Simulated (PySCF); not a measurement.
Gas-phase reaction: 6 CHF2 + C6H6 → 3 CF4 + 3 C3H4 (cyclic)

Computed with PySCF and rigid-rotor harmonic-oscillator thermochemistry at 1 bar. † marks an energy on the PBE0/def2-TZVP geometry and frequencies; other levels use their own. 6-31G* has spherical d functions here. Open shells (unrestricted): CHF2 (multiplicity 2); the rest are closed-shell singlets. B3LYP is the form with VWN-RPA correlation. CHF2: computed as isolated molecules; such fragments, hydroxides, amides, oligomers or adducts are transient or little studied in the gas.

| level | ΔH°(298 K), kJ |
|---|---|
| B3LYP/def2-TZVP† | ___ |
| HF/6-31G* | -323 |
| M06-2X/def2-TZVP† | ___ |
| PBE/def2-SVP | -580 |
| PBE0/def2-SVP† | ___ |
| PBE0/def2-TZVP | -502 |
| LDA/def2-TZVP† | ___ |
| ωB97X-V/def2-TZVP† | -551 |

Problem. Complete the blanks.

Solution. 
- B3LYP/def2-TZVP†, ΔH°(298 K), kJ: -446
- M06-2X/def2-TZVP†, ΔH°(298 K), kJ: -599
- PBE0/def2-SVP†, ΔH°(298 K), kJ: -578
- LDA/def2-TZVP†, ΔH°(298 K), kJ: -648
